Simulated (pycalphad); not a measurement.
All values are pycalphad results on the COST 507 light-alloy database (1999) (1 atm), not direct measurements. No gas phase is included, though pure Al would boil below 2950 K. The data set is of 1999 and partly superseded. Amounts are mole fractions of atoms. Diffusion is slow at the low end, where real alloys seldom reach equilibrium.

Give the equilibrium state of W-1.929Al (wt.%) at 2950 K.

bcc, fraction 0.869, with 0.73 Al wt.%; liquid, fraction 0.131, with 17.3 Al wt.%.

Give the equilibrium state of W-1.929Al (wt.%) at 750 K.

bcc, fraction 0.908, with 0.76 Al wt.%; AL4W, fraction 0.092, with 37.0 Al wt.%.

Database names, with the compositions (at.%) that they take in these runs: AL4W: Al 80 W 20.
